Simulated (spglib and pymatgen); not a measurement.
**Dy$_{4}$Ga$_{12}$Pt in Im-3m**

```cif
data_Dy8Ga24Pt2
_chemical_formula_sum 'Dy8 Ga24 Pt2'
_space_group_name_H-M_alt 'Im-3m'
_space_group_IT_number 229
_space_group_name_Hall '-I 4 2 3'
_cell_length_a 8.54508
_cell_length_b 8.54508
_cell_length_c 8.54508
_cell_angle_alpha 90.000
_cell_angle_beta 90.000
_cell_angle_gamma 90.000
loop_
_atom_site_label
_atom_site_type_symbol
_atom_site_symmetry_multiplicity
_atom_site_Wyckoff_symbol
_atom_site_fract_x
_atom_site_fract_y
_atom_site_fract_z
_atom_site_occupancy
Dy1 Dy 8 c 0.25000 0.25000 0.25000 1
Ga1 Ga 12 e 0.00000 0.00000 0.29794 1
Ga2 Ga 12 d 0.00000 0.25000 0.50000 1
Pt1 Pt 2 a 0.00000 0.00000 0.00000 1
```

**Question.** What layers does a cut along (211) meet, and what is the surface unit cell?

**Answer.** Surface mesh 7.400 Å × 12.085 Å, angle 90.0°, area 89.43 Å². The stacking repeats (up to a lateral shift) every 3.489 Å. Layers (atoms within 0.1 Å grouped), per mesh:

```csv
layer,height (Å),atoms,gap to next (Å)
1,0.00,Ga2,0.17
2,0.17,Ga2,0.37
3,0.54,Ga,0.33
4,0.87,Dy2,0.33
5,1.21,Ga,0.37
6,1.58,Ga2,0.17
7,1.74,Ga2,0.87
8,2.62,Dy2 Ga2 Pt,0.87
```

Coordinates from mp-1212792 of the Materials Project (computed, not measured). By spglib and pymatgen, symprec 0.01 Å.
